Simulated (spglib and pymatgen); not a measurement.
```
CELL_PARAMETERS angstrom
      5.82625     0.00000     0.00000
      0.00000     3.54572     0.00000
      0.00000     0.00000     6.62374
ATOMIC_POSITIONS crystal
  V  0.97396 0.25000 0.67262
  V  0.52604 0.75000 0.17262
  V  0.47396 0.25000 0.82738
  V  0.02604 0.75000 0.32738
  Co 0.85938 0.25000 0.06180
  Co 0.64062 0.75000 0.56180
  Co 0.35938 0.25000 0.43820
  Co 0.14062 0.75000 0.93820
  P  0.23345 0.25000 0.12407
  P  0.26655 0.75000 0.62407
  P  0.73345 0.25000 0.37593
  P  0.76655 0.75000 0.87593
```

**Question.** Compute the reciprocal basis b1, b2, b3 (a_i·b_j = 2π δ_ij).

**Answer.** rows in 1/Å:
```
1.0784  0.0000  0.0000
0.0000  1.7720  0.0000
0.0000  0.0000  0.9486
```

Zone volume 1.813 Å⁻³.

**Question.** How many irreducible k-points remain of a Γ-centred 4×6×4 mesh, with time reversal?

**Answer.** 36 of 96.

Coordinates from mp-1101982 of the Materials Project (computed, not measured). Analysis: spglib and pymatgen, 0.01 Å.
